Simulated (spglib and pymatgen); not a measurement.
Film: EuTe, Fm-3m (No. 225), a = b = c = 6.5697 Å, α = β = γ = 90.00°.

Substrate: TiO2, P4₂/mnm (No. 136), a = b = 4.5998 Å, c = 2.9592 Å, α = β = γ = 90.00°; face (001).

Problem. How well do low-index faces of EuTe match TiO2 (001)? Give a small common cell within about 3 % in length and 1 % in angle.

Solution. This is not unique; one that fits is lattice matching after Zur and McGill, cells up to 250 Å², about 3 % in length and 1 % in angle, strain as put on the film; geometry alone, chemistry at the interface ignored.

```tsv
film face	film meshes	substrate meshes	area (Å²)	side 1 (Å)	side 2 (Å)	angle (°)	strain 1 (%)	strain 2 (%)
(001)	1	1	21.2	4.60	4.60	90.0	-1.0	-1.0
(110)	5	7	148.1	4.60	32.20	90.0	-1.0	-2.0
(111)	8	7	148.1	4.60	32.20	90.0	-1.0	+0.0
(211)	2	5	105.8	4.60	23.00	90.0	-1.0	+1.1
```

TiO2: Structure: Materials Project mp-2657, relaxed with DFT.

Structure: Materials Project mp-542583, relaxed with DFT. Analysis: spglib and pymatgen, 0.01 Å.
